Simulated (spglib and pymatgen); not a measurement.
Space group P4/mbm (No. 127); a = 7.4471 Å, b = 7.4471 Å, c = 3.7229 Å, α = 90.00°, β = 90.00°, γ = 90.00°

```
atom  site  symmetry       x       y       z
----  ----  --------  ------  ------  ------
Dy      4h      m.2m  0.1748  0.3252  0.5000
Cd      2a     4/m..  0.0000  0.0000  0.0000
Cu      4g      m.2m  0.3799  0.1201  0.0000
```

### Question
Describe the stacking of atomic layers parallel to (001) and the surface mesh of an ideal cut.

### Answer
Surface mesh 7.447 Å × 7.447 Å, angle 90.0°, area 55.46 Å². The stacking repeats (up to a lateral shift) every 3.723 Å. Layers (atoms within 0.1 Å grouped), per mesh:

```
layer  height (Å)    atoms  gap to next (Å)
-----  ----------  -------  ---------------
1            0.00  Cd2 Cu4             1.86
2            1.86      Dy4             1.86
```

Structure: Materials Project mp-1206555, relaxed with DFT. Analysis: spglib and pymatgen, 0.01 Å.
